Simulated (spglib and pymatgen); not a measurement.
```yaml
crystal:
  lattice:
    - [5.07280, 0.00000, 0.00000]
    - [0.00000, 6.02652, 0.00000]
    - [-4.64954, 0.00000, 10.12945]
  atoms:
    - { symbol: Li, position: [0.50000, 0.27267, 0.25000] }
    - { symbol: Li, position: [0.50000, 0.72733, 0.75000] }
    - { symbol: Yb, position: [0.00000, 0.66047, 0.25000] }
    - { symbol: Yb, position: [0.00000, 0.33953, 0.75000] }
    - { symbol: W, position: [0.75640, 0.17107, 0.01127] }
    - { symbol: W, position: [0.24360, 0.82893, 0.98873] }
    - { symbol: W, position: [0.24360, 0.17107, 0.48873] }
    - { symbol: W, position: [0.75640, 0.82893, 0.51127] }
    - { symbol: O, position: [0.22011, 0.63161, 0.10794] }
    - { symbol: O, position: [0.77989, 0.36839, 0.89206] }
    - { symbol: O, position: [0.77989, 0.63161, 0.39206] }
    - { symbol: O, position: [0.22011, 0.36839, 0.60794] }
    - { symbol: O, position: [0.72832, 0.35161, 0.13568] }
    - { symbol: O, position: [0.27168, 0.64839, 0.86432] }
    - { symbol: O, position: [0.27168, 0.35161, 0.36432] }
    - { symbol: O, position: [0.72832, 0.64839, 0.63568] }
    - { symbol: O, position: [0.16407, 0.09049, 0.10691] }
    - { symbol: O, position: [0.83593, 0.90951, 0.89309] }
    - { symbol: O, position: [0.83593, 0.09049, 0.39309] }
    - { symbol: O, position: [0.16407, 0.90951, 0.60691] }
    - { symbol: O, position: [0.66049, 0.88553, 0.09459] }
    - { symbol: O, position: [0.33951, 0.11447, 0.90541] }
    - { symbol: O, position: [0.33951, 0.88553, 0.40541] }
    - { symbol: O, position: [0.66049, 0.11447, 0.59459] }
```

Task: Convert this structure to an XYZ file.

Result: 
```xyz
24
Lattice="5.0728 0.0000 0.0000 0.0000 6.0265 0.0000 -4.6495 0.0000 10.1294" Properties=species:S:1:pos:R:3 pbc="T T T"
Li     1.3740     1.6433     2.5324
Li    -0.9508     4.3833     7.5971
Yb    -1.1624     3.9803     2.5324
Yb    -3.4872     2.0462     7.5971
W      3.7847     1.0310     0.1142
W     -3.3614     4.9956    10.0153
W     -1.0366     1.0310     4.9506
W      1.4599     4.9956     5.1789
O      0.6147     3.8064     1.0934
O     -0.1914     2.2201     9.0361
O      2.1333     3.8064     3.9714
O     -1.7101     2.2201     6.1581
O      3.0638     2.1190     1.3744
O     -2.6405     3.9075     8.7551
O     -0.3157     2.1190     3.6904
O      0.7390     3.9075     6.4391
O      0.3352     0.5453     1.0829
O      0.0880     5.4812     9.0465
O      2.4128     0.5453     3.9818
O     -1.9896     5.4812     6.1477
O      2.9107     5.3367     0.9581
O     -2.4875     0.6899     9.1713
O     -0.1627     5.3367     4.1066
O      0.5860     0.6899     6.0229
```

Structure: Materials Project mp-1180482, relaxed with DFT. Analysis: spglib and pymatgen, 0.01 Å.
